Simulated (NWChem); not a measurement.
C3H4BrF; SMILES C(=C/F)(/C)Br

Program: NWChem. Pople sets run with spherical d functions. All runs use the structure optimised with PBE-D3(BJ)/def2-SVP. Level: PBE0/6-31G* with SMD (1 M gas to 1 M solution), gas-phase geometry.

### Question
Among these, which solvent gives the lowest value of “dipole in solution (D)”?
A) N,N-dimethylformamide
B) water
C) n-hexane
D) methanol

### Answer
C, n-hexane. Values: n-hexane 0.61; methanol 0.68; N,N-dimethylformamide 0.68; water 0.68
